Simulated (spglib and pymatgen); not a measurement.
Space group Fd-3m, origin choice 1 (No. 227); a = b = c = 7.0164 Å, α = β = γ = 90.00°

| atom | site | symmetry | x | y | z |
|---|---|---|---|---|---|
| Zr | 8a | -43m | 0.0000 | 0.0000 | 0.0000 |
| Mn | 16d | .-3m | 0.6250 | 0.6250 | 0.6250 |

### Question
Which lines does a powder of this crystal give with Mo Kα radiation (λ = 0.71073 Å)?

### Answer
Simulated powder pattern, Mo Kα, λ = 0.71073 Å (kinematic, ideal powder, no thermal factors, no anomalous dispersion; the 30 strongest lines at most, above 1 %, up to 2θ = 45°):

```csv
2θ (°),d (Å),I/Imax (%),hkl
16.47,2.481,45,(220)
19.34,2.116,100,(311)
20.21,2.025,25,(222)
28.73,1.432,18,(422)
30.52,1.350,33,(511)+(333)
33.30,1.240,26,(440)
37.37,1.109,8.0,(620)
38.80,1.070,11,(533)
39.26,1.058,7.6,(622)
44.55,0.938,8.9,(642)
```

The structure is the DFT-relaxed one (GGA, GGA+U or r2SCAN) of Materials Project entry mp-2116. (spglib and pymatgen; tolerance 0.01 Å.)
